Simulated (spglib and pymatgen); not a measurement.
```cif
data_H20La8
_chemical_formula_sum 'La8 H20'
_space_group_name_H-M_alt 'I41md'
_space_group_IT_number 109
_space_group_name_Hall 'I 4bw -2'
_cell_length_a 5.57482
_cell_length_b 5.57482
_cell_length_c 11.34634
_cell_angle_alpha 90.000
_cell_angle_beta 90.000
_cell_angle_gamma 90.000
loop_
_atom_site_label
_atom_site_type_symbol
_atom_site_symmetry_multiplicity
_atom_site_Wyckoff_symbol
_atom_site_fract_x
_atom_site_fract_y
_atom_site_fract_z
_atom_site_occupancy
La1 La 4 a 0.00000 0.00000 0.24850 1
La2 La 4 a 0.00000 0.00000 0.74051 1
H1 H 16 c 0.23122 0.25105 0.11949 1
H2 H 4 a 0.00000 0.00000 0.48901 1
```

### Question
Decompose the zone-centre vibrations into irreducible representations and say which are IR or Raman active.

### Answer
Point group 4mm, 14 atoms in the primitive cell, 42 modes. Γ = 6A1 + 3A2 + 6B1 + 3B2 + 12E. Acoustic: A1 + E. IR active: 5A1 + 11E. Raman active: 5A1 + 6B1 + 3B2 + 11E. Silent: 3A2. (Labels as in phonopy's character tables, standard setting.)

### Question
State what symmetry allows for the dielectric, piezoelectric and elastic tensors.

### Answer
Point group: 4mm
Centre of inversion: no
Chiral (Sohncke) group: no
Spontaneous polarisation: allowed, components z
Dielectric tensor: 2 independent; non-zero ε11, ε22, ε33
Piezoelectric tensor: 3 independent; non-zero d15, d24, d31, d32, d33
Elastic tensor: 6 independent; non-zero C11, C12, C13, C22, C23, C33, C44, C55, C66

(Cartesian frame: a along x, b in the xy plane; Voigt indices.)

The structure is the DFT-relaxed one (GGA, GGA+U or r2SCAN) of Materials Project entry mp-1103947. Worked out with spglib and pymatgen to 0.01 Å.
